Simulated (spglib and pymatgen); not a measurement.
```cif
data_Na4Pd12Si8
_chemical_formula_sum 'Na4 Si8 Pd12'
_space_group_name_H-M_alt 'Imm2'
_space_group_IT_number 44
_space_group_name_Hall 'I 2 -2'
_cell_length_a 7.05404
_cell_length_b 9.76658
_cell_length_c 5.70869
_cell_angle_alpha 90.000
_cell_angle_beta 90.000
_cell_angle_gamma 90.000
loop_
_atom_site_label
_atom_site_type_symbol
_atom_site_symmetry_multiplicity
_atom_site_Wyckoff_symbol
_atom_site_fract_x
_atom_site_fract_y
_atom_site_fract_z
_atom_site_occupancy
Na1 Na 2 a 0.00000 0.00000 0.04515 1
Na2 Na 2 b 0.00000 0.50000 0.48156 1
Si1 Si 4 d 0.50000 0.19011 0.42710 1
Si2 Si 4 d 0.00000 0.15610 0.56096 1
Pd1 Pd 8 e 0.20072 0.25056 0.25398 1
Pd2 Pd 4 c 0.28292 0.00000 0.49813 1
```

Q: Decompose the zone-centre vibrations into irreducible representations and say which are IR or Raman active.

A: Point group mm2, 12 atoms in the primitive cell, 36 modes. Γ = 11A1 + 6A2 + 9B1 + 10B2. Acoustic: A1 + B1 + B2. IR active: 10A1 + 8B1 + 9B2. Raman active: 10A1 + 6A2 + 8B1 + 9B2. Silent: none. (Labels as in phonopy's character tables, standard setting.)

The structure is the DFT-relaxed one (GGA, GGA+U or r2SCAN) of Materials Project entry mp-4276. Analysis: spglib and pymatgen, 0.01 Å.
